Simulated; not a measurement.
Input (B3LYP-D3(BJ)/def2-TZVP):

Input for the program:
```yaml
crystal:
  periodic: [false, false, false]
  atoms:
    - {symbol: C, position_ang: [-0.74683774, -0.53630046, -0.36925849]}
    - {symbol: C, position_ang: [0.72524677, -0.23913095, -0.16123619]}
    - {symbol: F, position_ang: [1.08082480, 0.95417159, -0.65747389]}
    - {symbol: F, position_ang: [1.45009288, -1.18144474, -0.80347790]}
    - {symbol: F, position_ang: [1.07505339, -0.27012860, 1.13233755]}
    - {symbol: Cl, position_ang: [-1.78840833, 0.65674822, 0.44347427]}
    - {symbol: H, position_ang: [-0.96299791, -1.52088423, 0.03624024]}
    - {symbol: H, position_ang: [-0.95825438, -0.51463125, -1.43480674]}
basis:
  gaussian:
    orbitals: def2-TZVP
hamiltonian:
  xc: b3lyp
  dispersion: d3bj
phonons: {temperatures: {t_min: 298.15, t_max: 298.15, t_step: 100}}
```

Output:

```
Functional definition: B3LYP
integrals: 0.13 GiB planned
1179 factors; their error is unknown
mean field: 1.19 GiB planned
mean field evaluation 1: about -22781.1798 eV, gradient 5.1e1 eV
mean field evaluation 2: about -22778.4689 eV, gradient 6.5e1 eV
mean field evaluation 4: about -22785.3634 eV, gradient 1.7e0 eV
mean field evaluation 8: about -22785.4103 eV, gradient 5.6e-2 eV
mean field evaluation 16: about -22785.4103 eV, gradient 3.4e-5 eV
mean field -22785.41025770 eV, -837.3483824646 hartree, gradient 3.4e-5 eV, S^2 0.000000; 0 other end points of the search recorded, 0 dependent functions left out
the calculation of the forces begins
reference -22785.41046787 eV, -837.3483901882 hartree; 29, 29 occupied and 175, 175 virtual orbitals, 1179 factors
these checks for a lower state are left out or cut short: stability, starts, cluster_reference, orbital_swaps, neighbouring_geometries, increment
integrals: 0.13 GiB planned
1179 factors; their error is unknown
mean field: 1.19 GiB planned
mean field -22785.41011778 eV, -837.3483773226 hartree, gradient 1.2e-6 eV, S^2 0.000000; 0 other end points of the search recorded, 0 dependent functions left out
the calculation of the forces begins
reference -22785.41032794 eV, -837.3483850460 hartree; 29, 29 occupied and 175, 175 virtual orbitals, 1179 factors
these checks for a lower state are left out or cut short: stability, starts, cluster_reference, orbital_swaps, neighbouring_geometries, increment
integrals: 0.13 GiB planned
1179 factors; their error is unknown
mean field: 1.19 GiB planned
mean field evaluation 32: about -22785.4101 eV, gradient 7.2e-7 eV
mean field -22785.41012841 eV, -837.3483777135 hartree, gradient 1.2e-6 eV, S^2 0.000000; 0 other end points of the search recorded, 0 dependent functions left out
the calculation of the forces begins
reference -22785.41033860 eV, -837.3483854375 hartree; 29, 29 occupied and 175, 175 virtual orbitals, 1179 factors
these checks for a lower state are left out or cut short: stability, starts, cluster_reference, orbital_swaps, neighbouring_geometries, increment
integrals: 0.13 GiB planned
1179 factors; their error is unknown
mean field: 1.19 GiB planned
mean field -22785.41009368 eV, -837.3483764372 hartree, gradient 1.2e-6 eV, S^2 0.000000; 0 other end points of the search recorded, 0 dependent functions left out
the calculation of the forces begins
reference -22785.41030385 eV, -837.3483841605 hartree; 29, 29 occupied and 175, 175 virtual orbitals, 1179 factors
these checks for a lower state are left out or cut short: stability, starts, cluster_reference, orbital_swaps, neighbouring_geometries, increment
integrals: 0.13 GiB planned
1179 factors; their error is unknown
mean field: 1.19 GiB planned
mean field -22785.41010818 eV, -837.3483769698 hartree, gradient 1.2e-6 eV, S^2 0.000000; 0 other end points of the search recorded, 0 dependent functions left out
the calculation of the forces begins
reference -22785.41031835 eV, -837.3483846937 hartree; 29, 29 occupied and 175, 175 virtual orbitals, 1179 factors
these checks for a lower state are left out or cut short: stability, starts, cluster_reference, orbital_swaps, neighbouring_geometries, increment
integrals: 0.13 GiB planned
1179 factors; their error is unknown
mean field: 1.19 GiB planned
mean field -22785.41009817 eV, -837.3483766020 hartree, gradient 1.2e-6 eV, S^2 0.000000; 0 other end points of the search recorded, 0 dependent functions left out
the calculation of the forces begins
reference -22785.41030834 eV, -837.3483843255 hartree; 29, 29 occupied and 175, 175 virtual orbitals, 1179 factors
these checks for a lower state are left out or cut short: stability, starts, cluster_reference, orbital_swaps, neighbouring_geometries, increment
integrals: 0.13 GiB planned
[...]
reference -22785.41044272 eV, -837.3483892639 hartree; 29, 29 occupied and 175, 175 virtual orbitals, 1179 factors
these checks for a lower state are left out or cut short: stability, starts, cluster_reference, orbital_swaps, neighbouring_geometries, increment
integrals: 0.13 GiB planned
1179 factors; their error is unknown
mean field: 1.19 GiB planned
mean field evaluation 128: about -22785.4102 eV, gradient 1.2e-6 eV
mean field -22785.41015489 eV, -837.3483786866 hartree, gradient 1.2e-6 eV, S^2 0.000000; 0 other end points of the search recorded, 0 dependent functions left out
the calculation of the forces begins
reference -22785.41036507 eV, -837.3483864104 hartree; 29, 29 occupied and 175, 175 virtual orbitals, 1179 factors
these checks for a lower state are left out or cut short: stability, starts, cluster_reference, orbital_swaps, neighbouring_geometries, increment
integrals: 0.13 GiB planned
1179 factors; their error is unknown
mean field: 1.19 GiB planned
mean field -22785.41018806 eV, -837.3483799054 hartree, gradient 1.2e-6 eV, S^2 0.000000; 0 other end points of the search recorded, 0 dependent functions left out
the calculation of the forces begins
reference -22785.41039822 eV, -837.3483876289 hartree; 29, 29 occupied and 175, 175 virtual orbitals, 1179 factors
these checks for a lower state are left out or cut short: stability, starts, cluster_reference, orbital_swaps, neighbouring_geometries, increment
integrals: 0.13 GiB planned
1179 factors; their error is unknown
mean field: 1.19 GiB planned
mean field -22785.41024229 eV, -837.3483818983 hartree, gradient 1.2e-6 eV, S^2 0.000000; 0 other end points of the search recorded, 0 dependent functions left out
the calculation of the forces begins
reference -22785.41045245 eV, -837.3483896217 hartree; 29, 29 occupied and 175, 175 virtual orbitals, 1179 factors
these checks for a lower state are left out or cut short: stability, starts, cluster_reference, orbital_swaps, neighbouring_geometries, increment
integrals: 0.13 GiB planned
1179 factors; their error is unknown
mean field: 1.19 GiB planned
mean field -22785.41020172 eV, -837.3483804076 hartree, gradient 1.2e-6 eV, S^2 0.000000; 0 other end points of the search recorded, 0 dependent functions left out
the calculation of the forces begins
reference -22785.41041190 eV, -837.3483881314 hartree; 29, 29 occupied and 175, 175 virtual orbitals, 1179 factors
these checks for a lower state are left out or cut short: stability, starts, cluster_reference, orbital_swaps, neighbouring_geometries, increment
integrals: 0.13 GiB planned
1179 factors; their error is unknown
mean field: 1.19 GiB planned
mean field -22785.41025139 eV, -837.3483822328 hartree, gradient 1.2e-6 eV, S^2 0.000000; 0 other end points of the search recorded, 0 dependent functions left out
the calculation of the forces begins
reference -22785.41046160 eV, -837.3483899578 hartree; 29, 29 occupied and 175, 175 virtual orbitals, 1179 factors
these checks for a lower state are left out or cut short: stability, starts, cluster_reference, orbital_swaps, neighbouring_geometries, increment
integrals: 0.13 GiB planned
1179 factors; their error is unknown
mean field: 1.19 GiB planned
mean field evaluation 160: about -22785.3688 eV, gradient 2.3e-4 eV
mean field -22785.41017026 eV, -837.3483792514 hartree, gradient 1.2e-6 eV, S^2 0.000000; 0 other end points of the search recorded, 0 dependent functions left out
the calculation of the forces begins
reference -22785.41038040 eV, -837.3483869736 hartree; 29, 29 occupied and 175, 175 virtual orbitals, 1179 factors
these checks for a lower state are left out or cut short: stability, starts, cluster_reference, orbital_swaps, neighbouring_geometries, increment
integrals: 0.13 GiB planned
1179 factors; their error is unknown
mean field: 1.19 GiB planned
mean field -22785.41017891 eV, -837.3483795690 hartree, gradient 1.2e-6 eV, S^2 0.000000; 0 other end points of the search recorded, 0 dependent functions left out
the calculation of the forces begins
reference -22785.41038905 eV, -837.3483872918 hartree; 29, 29 occupied and 175, 175 virtual orbitals, 1179 factors
these checks for a lower state are left out or cut short: stability, starts, cluster_reference, orbital_swaps, neighbouring_geometries, increment
integrals: 0.13 GiB planned
1179 factors; their error is unknown
mean field: 1.19 GiB planned
mean field -22785.41030028 eV, -837.3483840295 hartree, gradient 1.2e-6 eV, S^2 0.000000; 0 other end points of the search recorded, 0 dependent functions left out
the calculation of the forces begins
reference -22785.41051047 eV, -837.3483917540 hartree; 29, 29 occupied and 175, 175 virtual orbitals, 1179 factors
these checks for a lower state are left out or cut short: stability, starts, cluster_reference, orbital_swaps, neighbouring_geometries, increment
integrals: 0.13 GiB planned
1179 factors; their error is unknown
mean field: 1.19 GiB planned
mean field -22785.41022525 eV, -837.3483812723 hartree, gradient 1.2e-6 eV, S^2 0.000000; 0 other end points of the search recorded, 0 dependent functions left out
the calculation of the forces begins
reference -22785.41043543 eV, -837.3483889960 hartree; 29, 29 occupied and 175, 175 virtual orbitals, 1179 factors
these checks for a lower state are left out or cut short: stability, starts, cluster_reference, orbital_swaps, neighbouring_geometries, increment
integrals: 0.13 GiB planned
1179 factors; their error is unknown
mean field: 1.19 GiB planned
mean field evaluation 192: about -22785.4102 eV, gradient 6.5e-3 eV
mean field -22785.41024915 eV, -837.3483821505 hartree, gradient 1.2e-6 eV, S^2 0.000000; 0 other end points of the search recorded, 0 dependent functions left out
the calculation of the forces begins
reference -22785.41045932 eV, -837.3483898740 hartree; 29, 29 occupied and 175, 175 virtual orbitals, 1179 factors
these checks for a lower state are left out or cut short: stability, starts, cluster_reference, orbital_swaps, neighbouring_geometries, increment
integrals: 0.13 GiB planned
1179 factors; their error is unknown
mean field: 1.19 GiB planned
mean field -22785.41015148 eV, -837.3483785610 hartree, gradient 1.2e-6 eV, S^2 0.000000; 0 other end points of the search recorded, 0 dependent functions left out
the calculation of the forces begins
reference -22785.41036162 eV, -837.3483862837 hartree; 29, 29 occupied and 175, 175 virtual orbitals, 1179 factors
these checks for a lower state are left out or cut short: stability, starts, cluster_reference, orbital_swaps, neighbouring_geometries, increment
integrals: 0.13 GiB planned
1179 factors; their error is unknown
mean field: 1.19 GiB planned
mean field -22785.41018775 eV, -837.3483798942 hartree, gradient 1.2e-6 eV, S^2 0.000000; 0 other end points of the search recorded, 0 dependent functions left out
the calculation of the forces begins
reference -22785.41039795 eV, -837.3483876188 hartree; 29, 29 occupied and 175, 175 virtual orbitals, 1179 factors
these checks for a lower state are left out or cut short: stability, starts, cluster_reference, orbital_swaps, neighbouring_geometries, increment
integrals: 0.13 GiB planned
1179 factors; their error is unknown
mean field: 1.19 GiB planned
mean field -22785.41022965 eV, -837.3483814338 hartree, gradient 1.2e-6 eV, S^2 0.000000; 0 other end points of the search recorded, 0 dependent functions left out
the calculation of the forces begins
reference -22785.41043983 eV, -837.3483891578 hartree; 29, 29 occupied and 175, 175 virtual orbitals, 1179 factors
these checks for a lower state are left out or cut short: stability, starts, cluster_reference, orbital_swaps, neighbouring_geometries, increment
integrals: 0.13 GiB planned
1179 factors; their error is unknown
mean field: 1.19 GiB planned
mean field -22785.41022935 eV, -837.3483814229 hartree, gradient 1.2e-6 eV, S^2 0.000000; 0 other end points of the search recorded, 0 dependent functions left out
the calculation of the forces begins
reference -22785.41043951 eV, -837.3483891462 hartree; 29, 29 occupied and 175, 175 virtual orbitals, 1179 factors
Total energy: -22785.67022179 eV, -837.3579359687 hartree
Atom 0 at    -0.746838    -0.536300    -0.369258 Å, force     0.000379     0.000193     0.000133 eV/Å
Atom 1 at     0.725247    -0.239131    -0.161236 Å, force     0.000133    -0.000568    -0.000388 eV/Å
Atom 2 at     1.080825     0.954172    -0.657474 Å, force     0.000017     0.000098    -0.000024 eV/Å
Atom 3 at     1.450093    -1.181445    -0.803478 Å, force    -0.000353     0.000374     0.000254 eV/Å
Atom 4 at     1.075053    -0.270129     1.132338 Å, force     0.000017     0.000013     0.000100 eV/Å
Atom 5 at    -1.788408     0.656748     0.443474 Å, force    -0.000390     0.000573     0.000391 eV/Å
Atom 6 at    -0.962998    -1.520884     0.036240 Å, force     0.000097    -0.000585     0.000122 eV/Å
Atom 7 at    -0.958254    -0.514631    -1.434807 Å, force     0.000099    -0.000098    -0.000589 eV/Å
Dipole moment:    -0.228151    -0.272641    -0.187232 e Å
Vibrations: 97.94 184.31 350.58 351.98 529.07 529.97 632.95 787.98 849.13 909.31 1107.42 1134.51 1265.48 1287.50 1343.18 1472.30 3104.72 3166.82 cm⁻¹, zero-point energy 1.184367 eV
```
